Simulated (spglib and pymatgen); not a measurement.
**Ba2CaMoO6: one structure**

Space group Fm-3m (No. 225); a = b = c = 8.501 Å, α = β = γ = 90.00°

```tsv
atom	site	symmetry	x	y	z
Ba	8c	-43m	0.2500	0.2500	0.2500
Ca	4a	m-3m	0.0000	0.0000	0.0000
Mo	4b	m-3m	0.5000	0.5000	0.5000
O	24e	4m.m	0.0000	0.0000	0.2702
```

Problem. Treat the ions as point charges Ba +2, Ca +2, Mo +6, O -2: what are the Madelung potentials and the lattice sum per formula unit?

Solution. Ewald energy -380.67 eV per Ba2CaMoO6 (-36729 kJ/mol). Potentials: Ba (8c) -18.18 V, Ca (4a) -25.52 V, Mo (4b) -59.50 V, O (24e) 23.38 V (zero of potential: the cell average). This is the point-charge term alone, without repulsion, polarisation or covalency.

Structure: Materials Project mp-19403, relaxed with DFT. Analysis: spglib and pymatgen, 0.01 Å.
